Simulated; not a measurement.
Cl₃Tb, septet, at a GFN2-xTB geometry (such geometries of metal compounds can be far from the true shape) (core potentials on Tb); the program with B3LYP/def2-SV(P).

Input for the program:
Input for the program:
```yaml
crystal:
  periodic: [false, false, false]
  atoms:
    - {symbol: Tb, position_ang: [-0.17109882, 0.16208042, -0.16573095]}
    - {symbol: Cl, position_ang: [2.12607225, -0.91828929, 0.30382069]}
    - {symbol: Cl, position_ang: [0.19460027, -1.28006356, 1.94404564]}
    - {symbol: Cl, position_ang: [-1.66647117, 1.57863361, -1.61418916]}
basis:
  gaussian:
    orbitals: def2-SV_P_.json
    fitting: {mean_field: def2-universal-JKFIT}
hamiltonian:
  xc: b3lyp
magnetization: {spin_polarized: true, initial_magnetization: 6}
```
The basis file holds def2-SV(P) in the JSON format of the Basis Set Exchange.

### Question
Write the output that the program gives for this input, abridged.

### Answer

```
Functional definition: B3LYP
basis functions trapped inside cores are left out: 1
822 factors; integrals over basis functions are off by at most 3.9e0 eV
mean field evaluation 1: about -59958.4909 eV, gradient 7.8e1 eV
mean field evaluation 2: about -58780.8127 eV, gradient 7.6e2 eV
mean field evaluation 4: about -59963.1524 eV, gradient 6.2e1 eV
mean field evaluation 8: about -59972.5045 eV, gradient 1.0e1 eV
mean field evaluation 16: about -59973.1074 eV, gradient 3.4e-1 eV
mean field evaluation 32: about -59973.1136 eV, gradient 4.8e-1 eV
mean field evaluation 64: about -59973.1364 eV, gradient 9.2e-1 eV
mean field evaluation 96: about -59973.1443 eV, gradient 8.8e-6 eV
mean field evaluation 128: about -59973.1046 eV, gradient 2.7e0 eV
mean field -59973.14429511 eV, -2203.9724015881 hartree, gradient 2.7e-6 eV, S^2 12.009788; 6 other end points of the search recorded, 0 dependent functions left out
reference -59973.14457391 eV, -2203.9724118338 hartree; 47, 41 occupied and 75, 81 virtual orbitals, 822 factors
Total energy: -59973.14457391 eV, -2203.9724118338 hartree
```
